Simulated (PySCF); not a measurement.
Gas-phase reaction: 3 Si₂O₂ + 4 FO = 2 SiOF₂ + 4 SiO₂

Computed with PySCF and rigid-rotor harmonic-oscillator thermochemistry at 1 bar. † marks an energy on the PBE0/def2-TZVP geometry and frequencies; other levels use their own. MP2 and CCSD(T) freeze the core. Open shells (unrestricted): FO (multiplicity 2, electronic degeneracy 4); the rest are closed-shell singlets. Spin-orbit splitting is ignored; it lowers the true energy and changes the entropy of FO. Si₂O₂, SiOF₂: computed as isolated molecules; such fragments, hydroxides, amides, oligomers or adducts are transient or little studied in the gas. MP2 isn't extrapolated to the basis-set limit; its ΔH°(298 K) is -2198.7 kJ in def2-SVP and -2405.2 kJ in def2-TZVPP. CCSD(T) isn't extrapolated to the basis-set limit; its ΔH°(298 K) is -1854.6 kJ in def2-SVP and -2049.5 kJ in def2-TZVPP. The harmonic model lacks anharmonicity and excited electronic states, which grow with temperature; levels with a mode under 35 cm⁻¹ are left out. Warning, large T1 diagnostic: SiO₂ (CCSD(T)/def2-TZVPP†).

| level | ΔE electronic, kJ | ΔH°(298 K), kJ | ΔS°(298 K), J/K | ΔG°(1800 K), kJ |
|---|---|---|---|---|
| CCSD(T)/def2-TZVPP† | -2074 | -2049 | -200 | -1695 |
| MP2/def2-TZVPP† | -2430 | -2405 | -200 | -2051 |
| PBE/def2-SVP | -1849 | -1825 | -204 | -1462 |
| r2SCAN/def2-TZVP† | -2099 | -2075 | -200 | -1720 |
| ωB97M-V/def2-TZVP† | -1954 | -1929 | -200 | -1574 |
ΔH° is lowest at MP2/def2-TZVPP† and highest at PBE/def2-SVP. No reference value is set beside these.
